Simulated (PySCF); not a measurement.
Gas-phase reaction: 2 SiOCl2 + H ⇌ SiCl3 + HO2 + SiCl

Method: PySCF energies plus ideal-gas RRHO corrections (1 bar). † marks an energy on the PBE0/def2-TZVP geometry and frequencies; other levels use their own. MP2 and CCSD(T) freeze the core. Open shells (unrestricted): H (multiplicity 2), SiCl3 (multiplicity 2), HO2 (multiplicity 2), SiCl (multiplicity 2, electronic degeneracy 4); the rest are closed-shell singlets. Spin-orbit splitting is ignored; it lowers the true energy and changes the entropy of SiCl. SiOCl2: computed as isolated molecules; such fragments, hydroxides, amides, oligomers or adducts are transient or little studied in the gas. MP2 isn't extrapolated to the basis-set limit; its ΔH°(298 K) is 548.8 kJ in def2-SVP and 619.3 kJ in def2-TZVPP. CCSD(T) isn't extrapolated to the basis-set limit; its ΔH°(298 K) is 454.4 kJ in def2-SVP and 522.5 kJ in def2-TZVPP. The harmonic model lacks anharmonicity and excited electronic states, which grow with temperature; levels with a mode under 35 cm⁻¹ are left out.

ΔH° and ΔS° at 298 K: BLYP/def2-TZVP† 481 kJ, 69 J/K; CCSD(T)/def2-SVP† 454 kJ, 69 J/K; MP2/def2-SVP† 549 kJ, 69 J/K; PBE/def2-SVP 435 kJ, 68 J/K; PBE/def2-TZVP† 484 kJ, 69 J/K.

### Question
With the heat capacities included, give log10 K (1 bar) at 500, 600, 1200, 1400, 1600 K from BLYP/def2-TZVP†, CCSD(T)/def2-SVP†, MP2/def2-SVP†, PBE/def2-SVP, PBE/def2-TZVP†.

### Answer
| T (K) | BLYP/def2-TZVP† | CCSD(T)/def2-SVP† | MP2/def2-SVP† | PBE/def2-SVP | PBE/def2-TZVP† |
|---|---|---|---|---|---|
| 500 | -46.7 | -43.9 | -53.8 | -42.0 | -47.0 |
| 600 | -38.4 | -36.1 | -44.3 | -34.5 | -38.7 |
| 1200 | -17.8 | -16.6 | -20.7 | -15.9 | -17.9 |
| 1400 | -14.9 | -13.9 | -17.4 | -13.3 | -15.0 |
| 1600 | -12.7 | -11.9 | -14.9 | -11.3 | -12.8 |
